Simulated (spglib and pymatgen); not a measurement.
**YGeRh in Pnma**

Space group Pnma (No. 62); a = 6.922 Å, b = 4.294 Å, c = 7.563 Å, α = 90.00°, β = 90.00°, γ = 90.00°

```tsv
atom	site	symmetry	x	y	z
Y	4c	.m.	0.0029	0.2500	0.1956
Ge	4c	.m.	0.2096	0.7500	0.3954
Rh	4c	.m.	0.1548	0.2500	0.5674
```

Task: What layers does a cut along (100) meet, and what is the surface unit cell?

Result: Surface mesh 4.294 Å × 7.563 Å, angle 90.0°, area 32.47 Å². The stacking repeats (up to a lateral shift) every 6.922 Å. Layers (atoms within 0.1 Å grouped), per mesh:

```
layer  height (Å)  atoms  gap to next (Å)
-----  ----------  -----  ---------------
1            0.02     Y2             1.07
2            1.09     Rh             0.38
3            1.47     Ge             0.56
4            2.03     Ge             0.38
5            2.41     Rh             1.07
6            3.48     Y2             1.07
7            4.55     Rh             0.38
8            4.93     Ge             0.56
9            5.49     Ge             0.38
10           5.87     Rh             1.07
```

The structure is the DFT-relaxed one (GGA, GGA+U or r2SCAN) of Materials Project entry mp-1095465. (spglib and pymatgen; tolerance 0.01 Å.)
